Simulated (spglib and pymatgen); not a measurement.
Space group R3, hexagonal axes (No. 146); a = 8.796 Å, b = 8.796 Å, c = 22.242 Å, α = 90.00°, β = 90.00°, γ = 120.00°

| atom | site | symmetry | x | y | z |
|---|---|---|---|---|---|
| Nb | 3a | 3. | 0.0000 | 0.0000 | 0.1406 |
| Nb | 3a | 3. | 0.0000 | 0.0000 | 0.3585 |
| Nb | 3a | 3. | 0.0000 | 0.0000 | 0.6400 |
| V | 3a | 3. | 0.0000 | 0.0000 | 0.8578 |
| P | 9b | 1 | 0.3859 | 0.0518 | 0.0846 |
| P | 9b | 1 | 0.2902 | 0.2842 | 0.2494 |
| O | 9b | 1 | 0.1947 | 0.1726 | 0.3056 |
| O | 9b | 1 | 0.1983 | 0.0274 | 0.0904 |
| O | 9b | 1 | 0.0258 | 0.1979 | 0.4083 |
| O | 9b | 1 | 0.4932 | 0.1317 | 0.1404 |
| O | 9b | 1 | 0.1704 | 0.1969 | 0.1939 |
| O | 9b | 1 | 0.4698 | 0.3050 | 0.2438 |
| O | 9b | 1 | 0.1995 | 0.1697 | 0.5908 |
| O | 9b | 1 | 0.4697 | 0.1612 | 0.0270 |

Primitive lattice vectors (Å):
```
 4.3978   2.5391   7.4139
-4.3978   2.5391   7.4139
 0.0000  -5.0781   7.4139
```

Task: Give the reciprocal lattice vectors (with 2π) and the volume of the Brillouin zone.

Result: rows in 1/Å:
```
 0.7144   0.4124   0.2825
-0.7144   0.4124   0.2825
 0.0000  -0.8249   0.2825
```

Zone volume 0.4994 Å⁻³.

Task: Reduce the Γ-centred 4×4×4 Monkhorst–Pack mesh by symmetry and time reversal: how many points are left?

Result: 14 of 64.

Coordinates from mp-850405 of the Materials Project (computed, not measured). Worked out with spglib and pymatgen to 0.01 Å.
